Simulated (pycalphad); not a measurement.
Source of the numbers: pycalphad with the COST 507 light-alloy database (1999); pressure 1 atm. The database dates from 1999; later assessments differ in places, in temperatures and in the compounds included. Phase fractions are per mole of atoms.

Task: Give the equilibrium state of Al-47.5Fe (at.%) at 1000 K.

Result: ordered bcc (B2), fraction 0.848, with 50.0 Fe at.%; AL2FE, fraction 0.152, with 33.3 Fe at.%.

Task: Give the equilibrium state of Al-47.5Fe (at.%) at 1450 K.

Result: ordered bcc (B2), fraction 0.975, with 47.6 Fe at.%; AL5FE4, fraction 0.025, with 41.8 Fe at.%.

Database names, with the compositions (at.%) that they take in these runs: AL5FE4: Al 58 Fe 42; AL2FE: Al 67 Fe 33.
